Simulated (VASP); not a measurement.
# SrWO4: what each functional gives for the gap, part 2 of 3

How does the band gap of SrWO4 depend on the functional? The starting structure is a computed structure from the Materials Project. The atoms were first relaxed with LDA in that cell, in a run that isn't shown, and the relaxed structure is the one below. Meshes and data sets differ where the inputs say so.

VASP 6.6.1.

Results so far: LDA 4.294 eV; PBE 4.396 eV.

## (4) Bands with r2SCAN

Level of this step: r2SCAN; plane waves and PAW (W, Sr_sv, O) (VASP).

r2SCAN adds the kinetic-energy density, costs more than a GGA and is run with LASPH.

INCAR reads:

```
SYSTEM = SrWO4
PREC = Accurate
ENCUT = 460
EDIFF = 1E-06
NELM = 100
ISMEAR = 0
SIGMA = 0.03
LREAL = .FALSE.
ALGO = Normal
METAGGA = R2SCAN
LASPH = .TRUE.
NBANDS = 68
LORBIT = 11
LWAVE = .FALSE.
LCHARG = .FALSE.
KPAR = 16
```

POSCAR reads:

```
SrWO4
1.0
   -2.7201121709      2.7201121709      5.9699255756
    2.7201121709     -2.7201121709      5.9699255756
    2.7201121709      2.7201121709     -5.9699255756
W Sr O
2 2 8
Direct
    0.5000000000      0.5000000000      0.0000000000
    0.2500000000      0.7500000000      0.5000000000
    0.0000000000      0.0000000000      0.0000000000
    0.7500000000      0.2500000000      0.5000000000
    0.3090560493      0.4318048620      0.4067086559
    0.1818048620      0.2750962061      0.6227488127
    0.6523473934      0.5590560493      0.3772511873
    0.0250962061      0.9023473934      0.5932913441
    0.7249037939      0.3476526066      0.9067086559
    0.0976526066      0.6909439507      0.1227488127
    0.5681951380      0.9749037939      0.8772511873
    0.4409439507      0.8181951380      0.0932913441
```

KPOINTS reads:

```
Automatic mesh
0
Gamma
6 6 6
0 0 0
```

KPOINTS_OPT reads:

```
Line mode
8
Line-mode
Reciprocal
  0.00000000   0.00000000   0.00000000 GAMMA
  0.00000000   0.00000000   0.50000000 X

  0.00000000   0.00000000   0.50000000 X
 -0.10380202   0.10380202   0.50000000 Y

 -0.10380202   0.10380202   0.50000000 Y
 -0.30190101   0.30190101   0.30190101 S

 -0.30190101   0.30190101   0.30190101 S
  0.00000000   0.00000000   0.00000000 GAMMA

  0.00000000   0.00000000   0.00000000 GAMMA
  0.50000000   0.50000000  -0.50000000 Z

  0.50000000   0.50000000  -0.50000000 Z
  0.30190101   0.69809899  -0.30190101 S1

  0.30190101   0.69809899  -0.30190101 S1
  0.00000000   0.50000000   0.00000000 N

  0.00000000   0.50000000   0.00000000 N
  0.25000000   0.25000000   0.25000000 P

  0.25000000   0.25000000   0.25000000 P
  0.50000000   0.50000000  -0.10380202 Y1

  0.50000000   0.50000000  -0.10380202 Y1
  0.50000000   0.50000000  -0.50000000 Z

  0.00000000   0.00000000   0.50000000 X
  0.25000000   0.25000000   0.25000000 P
```

The projector-augmented-wave data sets are W, Sr_sv and O (PBE family, release 64).

On the command line:

```sh
$ mpirun -np 16 vasp_std
```

The program printed:

```text
[banner, memory and clock lines left out]
running   16 mpi-ranks, on    1 nodes
[...]
[... a notice as in an earlier step ...]

|                                                                             |
|               ----> ADVICE to this user running VASP <----                  |
|                                                                             |
|     You enforced a specific xc type in the INCAR file but a different       |
|     [... a line on the potential file left out ...]
|     I HOPE YOU KNOW WHAT YOU ARE DOING!                                     |
|                                                                             |

 LDA part: xc-table for (None), standard interpolation
 POSCAR, INCAR and KPOINTS ok, starting setup
[...]
entering main loop
       N       E                     dE             d eps       ncg     rms          rms(c)
DAV:   1     0.301657577456E+03    0.30166E+03   -0.38827E+04  4896   0.104E+03
DAV:   2    -0.226120243448E+03   -0.52778E+03   -0.50396E+03  6000   0.283E+02
[...]
DAV:  15    -0.215071724944E+03   -0.77875E-06   -0.22091E-06  5008   0.754E-03
   1 F= -.21507172E+03 E0= -.21507172E+03  d E =-.297439E-27
 Start KPOINTS_OPT (optional k-point list driver)
k-point batch [1-36\88]
       N       E                     dE             ncg
DAV:   1    -0.421558532601E+04   -0.50943E+05     4896
DAV:   2    -0.224019702252E+05   -0.18186E+05     5828
DAV:   3    -0.235960838202E+05   -0.11941E+04     6280
DAV:   4    -0.236260205490E+05   -0.29937E+02     7328
DAV:   5    -0.236264704376E+05   -0.44989E+00     6260
DAV:   6    -0.236264754758E+05   -0.50382E-02     6536
DAV:   7    -0.236264755680E+05   -0.92268E-04     6552
DAV:   8    -0.236264755702E+05   -0.22125E-05     4552
DAV:   9    -0.236264755704E+05   -0.14356E-06     3592
[...]
k-point batch [73-88\88]
       N       E                     dE             ncg
DAV:   1     0.340047117982E+05   -0.30349E+05     2176
DAV:   2     0.259179809095E+05   -0.80867E+04     2596
DAV:   3     0.253990731459E+05   -0.51891E+03     2776
DAV:   4     0.253863120438E+05   -0.12761E+02     3176
DAV:   5     0.253861304931E+05   -0.18155E+00     2728
DAV:   6     0.253861287831E+05   -0.17100E-02     2768
DAV:   7     0.253861287555E+05   -0.27618E-04     2892
DAV:   8     0.253861287552E+05   -0.33706E-06     1948
```

Wall time 9.3 min (16 MPI ranks of AMD EPYC 7R43, shared host); peak memory 12 GiB.

OUTCAR, selected parts (step 4):

```text
  Total       -1.0607652     -1.0607652     -0.8924484      0.0000014      0.0000000      0.0000000
  in kB       -9.6189417     -9.6189417     -8.0926573      0.0000126      0.0000000      0.0000000
  external PRESSURE =      -9.1101802 kB  Pullay stress =       0.0000000 kB

 POSITION                                       TOTAL-FORCE (eV/Angst)
 -----------------------------------------------------------------------------------
      0.00000      0.00000      5.96993         0.000000      0.000000     -0.000000
      2.72011      0.00000      2.98496         0.000000      0.000000     -0.000000
      0.00000      0.00000      0.00000         0.000000      0.000000     -0.000000
      0.00000      2.72011      2.98496         0.000000      0.000000     -0.000000
      1.44018      0.77240      1.99486         0.050064     -0.035455      0.040422
      1.94771      1.44018     -0.99010         0.035455      0.050064      0.040422
      0.77240      1.27993      4.97983        -0.035455     -0.050064      0.040422
      4.00004     -0.77240      1.99486        -0.050064      0.035455      0.040422
      1.44018      3.49251      0.99010         0.050064     -0.035455     -0.040422
      1.94771     -1.27993      3.97506         0.035455      0.050064     -0.040422
      3.49251      1.27993      3.97506        -0.035455     -0.050064     -0.040422
      1.27993     -0.77240      6.96002        -0.050064      0.035455     -0.040422
 -----------------------------------------------------------------------------------
    total drift:                                0.000000     -0.000000      0.000000

  FREE ENERGIE OF THE ION-ELECTRON SYSTEM (eV)
  ---------------------------------------------------
  free  energy   TOTEN  =      -215.0717249442 eV

  energy  without entropy=     -215.0717249442  energy(sigma->0) =     -215.07172494

[... 2 parts as in an earlier step ...]

[... 1 further part left out ...]
[key lines of the parts left out:]
E-fermi :   0.5036
```

r2SCAN gives a direct gap of 4.806 eV. The least gap is +0.512 eV from that of LDA.

## (5) Bands with TB-mBJ

TB-mBJ is a local potential fitted to gaps: it costs far less than a hybrid but gives no energy. Its energies, forces and stress mean nothing.

Changes to INCAR since step 4:

```diff
@@ -4,3 +4,3 @@
 EDIFF = 1E-06
-NELM = 100
+NELM = 150
 ISMEAR = 0
@@ -9,3 +9,3 @@
 ALGO = Normal
-METAGGA = R2SCAN
+METAGGA = MBJ
 LASPH = .TRUE.
```

POSCAR is that of step 4.

KPOINTS is that of step 4.

KPOINTS_OPT is that of step 4.

On the command line:

```sh
$ mpirun -np 16 vasp_std
```

The program printed:

```text
[banner, memory and clock lines left out]
running   16 mpi-ranks, on    1 nodes
[...]
[... a notice as in an earlier step ...]

 [... a notice as in an earlier step ...]

 LDA part: xc-table for (None), standard interpolation
 POSCAR, INCAR and KPOINTS ok, starting setup
[...]
entering main loop
       N       E                     dE             d eps       ncg     rms          rms(c)
DAV:   1     0.253079044779E+04    0.25308E+04   -0.37936E+04  4896   0.102E+03
DAV:   2     0.200958365803E+04   -0.52121E+03   -0.49855E+03  6036   0.277E+02
DAV:   3     0.197539612051E+04   -0.34188E+02   -0.33825E+02  6648   0.668E+01
DAV:   4     0.197434549861E+04   -0.10506E+01   -0.10365E+01  7548   0.913E+00
[...]
DAV:   8     0.200159446487E+04    0.24680E+02   -0.53754E+01  6064   0.330E+01    0.236E+01
DAV:   9     0.199827221677E+04   -0.33222E+01   -0.30261E+01  5444   0.289E+01    0.221E+01
DAV:  10     0.200689123136E+04    0.86190E+01   -0.10217E+01  5132   0.174E+01    0.111E+01
[... 124 further cycles ...]
[...]
DAV: 144     0.201389406570E+04   -0.80769E-06   -0.51229E-12  2484   0.144E-06
   1 F= 0.20138941E+04 E0= 0.20138941E+04  d E =-.370685E-14
 Start KPOINTS_OPT (optional k-point list driver)
k-point batch [1-36\88]
       N       E                     dE             ncg
DAV:   1     0.133252787959E+03   -0.46594E+05     4896
DAV:   2    -0.185541222094E+05   -0.18687E+05     5880
DAV:   3    -0.197015644704E+05   -0.11474E+04     6232
DAV:   4    -0.197325928436E+05   -0.31028E+02     7596
DAV:   5    -0.197333101966E+05   -0.71735E+00     6248
DAV:   6    -0.197333171543E+05   -0.69577E-02     6596
DAV:   7    -0.197333172771E+05   -0.12281E-03     6640
DAV:   8    -0.197333172784E+05   -0.12465E-05     4508
DAV:   9    -0.197333172785E+05   -0.16076E-06     3576
[...]
k-point batch [73-88\88]
       N       E                     dE             ncg
DAV:   1     0.359366792204E+05   -0.28417E+05     2176
DAV:   2     0.276301825347E+05   -0.83065E+04     2616
DAV:   3     0.271303737638E+05   -0.49981E+03     2768
DAV:   4     0.271168831863E+05   -0.13491E+02     3200
DAV:   5     0.271165755229E+05   -0.30766E+00     2740
DAV:   6     0.271165733221E+05   -0.22008E-02     2744
DAV:   7     0.271165732705E+05   -0.51613E-04     3000
DAV:   8     0.271165732700E+05   -0.53211E-06     1952
```

The job ended after 17 min (16 MPI ranks; peak memory 13 GiB; 4.2 h of CPU time).

Parts of OUTCAR (step 5):

```text
  Total      -19.9622568    -19.9622568    -17.5688524     -0.0014072      0.0000000      0.0000000
  in kB     -181.0163001   -181.0163001   -159.3130824     -0.0127605      0.0000000      0.0000000
  external PRESSURE =    -173.7818942 kB  Pullay stress =       0.0000000 kB

 POSITION                                       TOTAL-FORCE (eV/Angst)
 -----------------------------------------------------------------------------------
      0.00000      0.00000      5.96993        -0.000000      0.000000     -0.000000
      2.72011      0.00000      2.98496        -0.000000      0.000000     -0.000000
      0.00000      0.00000      0.00000        -0.000000      0.000000     -0.000000
      0.00000      2.72011      2.98496        -0.000000      0.000000     -0.000000
      1.44018      0.77240      1.99486        -1.823483      1.188886     -1.444734
      1.94771      1.44018     -0.99010        -1.188886     -1.823483     -1.444734
      0.77240      1.27993      4.97983         1.188886      1.823483     -1.444734
      4.00004     -0.77240      1.99486         1.823483     -1.188886     -1.444734
      1.44018      3.49251      0.99010        -1.823483      1.188886      1.444734
      1.94771     -1.27993      3.97506        -1.188886     -1.823483      1.444734
      3.49251      1.27993      3.97506         1.188886      1.823483      1.444734
      1.27993     -0.77240      6.96002         1.823483     -1.188886      1.444734
 -----------------------------------------------------------------------------------
    total drift:                                0.000000     -0.000000      0.000000

  FREE ENERGIE OF THE ION-ELECTRON SYSTEM (eV)
  ---------------------------------------------------
  free  energy   TOTEN  =      2013.8940656986 eV

  energy  without entropy=     2013.8940656986  energy(sigma->0) =     2013.89406570

[... 2 parts as in an earlier step ...]

[... 1 further part left out ...]
[key lines of the parts left out:]
E-fermi :   1.7686
```

The log as kept lacks single lines of electronic cycles.

TB-mBJ gives a direct gap of 5.405 eV. The least gap is +1.110 eV from that of LDA.

## (6) Bands with LDA+U (W d 6.2 eV)

The U is chosen by hand, not computed for this crystal, and pushes the named shell towards whole occupations.

INCAR reads:

```
SYSTEM = SrWO4
PREC = Accurate
ENCUT = 460
EDIFF = 1E-06
NELM = 100
ISMEAR = 0
SIGMA = 0.03
LREAL = .FALSE.
ALGO = Normal
GGA = CA
NBANDS = 68
LDAU = .TRUE.
LDAUTYPE = 2
LDAUL = 2 -1 -1
LDAUU = 6.2 0 0
LDAUJ = 0 0 0
LDAUPRINT = 1
LASPH = .TRUE.
LMAXMIX = 4
LORBIT = 11
LWAVE = .FALSE.
LCHARG = .FALSE.
KPAR = 16
```

POSCAR is that of step 5.

KPOINTS is that of step 5.

KPOINTS_OPT is that of step 5.

Potentials, in the order of the species: W, Sr_sv and O (LDA family, release 64).

On the command line:

```sh
$ mpirun -np 16 vasp_std
```

The program printed:

```text
[banner, memory and clock lines left out]
running   16 mpi-ranks, on    1 nodes
[...]
[... a notice as in an earlier step ...]

 LDA part: xc-table for (Slater(with rela. corr.)+CA(PZ))
 , standard interpolation
 POSCAR, INCAR and KPOINTS ok, starting setup
[...]
entering main loop
       N       E                     dE             d eps       ncg     rms          rms(c)
DAV:   1     0.419634518434E+03    0.41963E+03   -0.37881E+04  4896   0.102E+03
DAV:   2    -0.869819155987E+02   -0.50662E+03   -0.48527E+03  6040   0.270E+02
DAV:   3    -0.117525360594E+03   -0.30543E+02   -0.30272E+02  6528   0.634E+01
DAV:   4    -0.118226463196E+03   -0.70110E+00   -0.69666E+00  7336   0.790E+00
[...]
DAV:  42    -0.957171296930E+02   -0.39119E+00   -0.43748E+00  5268   0.729E+00    0.416E+01
DAV:  43    -0.349598802838E+03   -0.25388E+03   -0.25718E+03  8332   0.557E+01    0.912E+03
DAV:  44     0.647735590425E+06    0.64809E+06   -0.13508E+05  7172   0.344E+04    0.226E+04
|                                                                             |
|     EEEEEEE  RRRRRR   RRRRRR   OOOOOOO  RRRRRR      ###     ###     ###     |
|     E        R     R  R     R  O     O  R     R     ###     ###     ###     |
|     E        R     R  R     R  O     O  R     R     ###     ###     ###     |
|     EEEEE    RRRRRR   RRRRRR   O     O  RRRRRR       #       #       #      |
|     E        R   R    R   R    O     O  R   R                               |
|     E        R    R   R    R   O     O  R    R      ###     ###     ###     |
|     EEEEEEE  R     R  R     R  OOOOOOO  R     R     ###     ###     ###     |
|                                                                             |
|     ERROR FEXCP: supplied Exchange-correletion table                        |
|      is too small, maximal index : 5195                                     |
|                                                                             |
|       ---->  I REFUSE TO CONTINUE WITH THIS SICK JOB ... BYE!!! <----       |
|                                                                             |

1
1
1
1
1
1
1
1
1
1
1
1
1
1
1
1
```

Run time: 3.1 min. Hardware: 16 MPI ranks.

VASP stopped with this message: “ERROR FEXCP: supplied Exchange-correletion table is too small, maximal index : 5195”.

## (7) Bands with r2SCAN+U (W d 3.1 eV)

Changes to INCAR since step 6:

```diff
@@ -9,3 +9,4 @@
 ALGO = Normal
-GGA = CA
+METAGGA = R2SCAN
+LASPH = .TRUE.
 NBANDS = 68
@@ -14,6 +15,5 @@
 LDAUL = 2 -1 -1
-LDAUU = 6.2 0 0
+LDAUU = 3.1 0 0
 LDAUJ = 0 0 0
 LDAUPRINT = 1
-LASPH = .TRUE.
 LMAXMIX = 4
```

POSCAR is that of step 6.

KPOINTS is that of step 6.

KPOINTS_OPT is that of step 6.

Potentials, in the order of the species: W, Sr_sv and O (PBE family, release 64).

On the command line:

```sh
$ mpirun -np 16 vasp_std
```

The program printed:

```text
[... set-up lines as in an earlier step ...]
 entering main loop
       N       E                     dE             d eps       ncg     rms          rms(c)
DAV:   1     0.306923143072E+03    0.30692E+03   -0.38836E+04  4896   0.105E+03
DAV:   2    -0.219013610841E+03   -0.52594E+03   -0.50173E+03  5996   0.282E+02
DAV:   3    -0.252956439604E+03   -0.33943E+02   -0.33574E+02  6632   0.687E+01
DAV:   4    -0.253987935105E+03   -0.10315E+01   -0.10178E+01  7656   0.966E+00
[...]
DAV:  15    -0.207722283358E+03   -0.33817E-04   -0.80273E-05  5516   0.476E-02    0.214E-01
DAV:  16    -0.207722296507E+03   -0.13149E-04   -0.98807E-05  5416   0.523E-02    0.221E-02
DAV:  17    -0.207722296645E+03   -0.13754E-06   -0.36413E-06  5240   0.847E-03
   1 F= -.20772230E+03 E0= -.20772230E+03  d E =-.604227E-25
 Start KPOINTS_OPT (optional k-point list driver)
k-point batch [1-36\88]
       N       E                     dE             ncg
DAV:   1    -0.422088123481E+04   -0.50948E+05     4896
DAV:   2    -0.223699204493E+05   -0.18149E+05     5784
DAV:   3    -0.235744273809E+05   -0.12045E+04     6360
DAV:   4    -0.236060244068E+05   -0.31597E+02     7368
DAV:   5    -0.236064982255E+05   -0.47382E+00     6304
DAV:   6    -0.236065040517E+05   -0.58263E-02     6704
DAV:   7    -0.236065041547E+05   -0.10298E-03     6588
DAV:   8    -0.236065041567E+05   -0.19777E-05     4624
DAV:   9    -0.236065041569E+05   -0.23769E-06     3736
[...]
k-point batch [73-88\88]
       N       E                     dE             ncg
DAV:   1     0.340026611708E+05   -0.30351E+05     2176
DAV:   2     0.259335735586E+05   -0.80691E+04     2576
DAV:   3     0.254087512257E+05   -0.52482E+03     2816
DAV:   4     0.253952823819E+05   -0.13469E+02     3176
DAV:   5     0.253950842198E+05   -0.19816E+00     2760
DAV:   6     0.253950827903E+05   -0.14295E-02     2840
DAV:   7     0.253950827592E+05   -0.31099E-04     2840
DAV:   8     0.253950827587E+05   -0.50474E-06     1988
```

Elapsed: 11 min, on 16 MPI ranks; peak memory 12 GiB.

Parts of OUTCAR (step 7):

```text
  Total       -1.1728364     -1.1728364     -1.1133555      0.0000011     -0.0000000      0.0000000
  in kB      -10.6351956    -10.6351956    -10.0958267      0.0000102     -0.0000000      0.0000000
  external PRESSURE =     -10.4554060 kB  Pullay stress =       0.0000000 kB

 POSITION                                       TOTAL-FORCE (eV/Angst)
 -----------------------------------------------------------------------------------
      0.00000      0.00000      5.96993         0.000000     -0.000000      0.000000
      2.72011      0.00000      2.98496         0.000000     -0.000000      0.000000
      0.00000      0.00000      0.00000         0.000000     -0.000000      0.000000
      0.00000      2.72011      2.98496         0.000000     -0.000000      0.000000
      1.44018      0.77240      1.99486         0.069835     -0.042093      0.072616
      1.94771      1.44018     -0.99010         0.042093      0.069835      0.072616
      0.77240      1.27993      4.97983        -0.042093     -0.069835      0.072616
      4.00004     -0.77240      1.99486        -0.069835      0.042093      0.072616
      1.44018      3.49251      0.99010         0.069835     -0.042093     -0.072616
      1.94771     -1.27993      3.97506         0.042093      0.069835     -0.072616
      3.49251      1.27993      3.97506        -0.042093     -0.069835     -0.072616
      1.27993     -0.77240      6.96002        -0.069835      0.042093     -0.072616
 -----------------------------------------------------------------------------------
    total drift:                                0.000000     -0.000000      0.000000

  FREE ENERGIE OF THE ION-ELECTRON SYSTEM (eV)
  ---------------------------------------------------
  free  energy   TOTEN  =      -207.7222966450 eV

  energy  without entropy=     -207.7222966450  energy(sigma->0) =     -207.72229664

[... 2 parts as in an earlier step ...]

[... 1 further part left out ...]
[key lines of the parts left out:]
E-fermi :   0.5058
```

r2SCAN+U (W d 3.1 eV) gives a direct gap of 5.161 eV. The least gap is +0.866 eV from that of LDA.

(Part 2 of 3 ends here.)

[Lines on the potential files, build, host, timing and source positions are cut from VASP's logs without a mark.]

[Logs are printed without paths, hosts, clocks, repeated set-up lines and the standing remarks that a program may print on its own settings, such as how far it seeks lower states.]

[Hosts, paths, dates, database ids (printed as entryN), source tags and the programs' standing remarks are cut or masked in the printed files.]
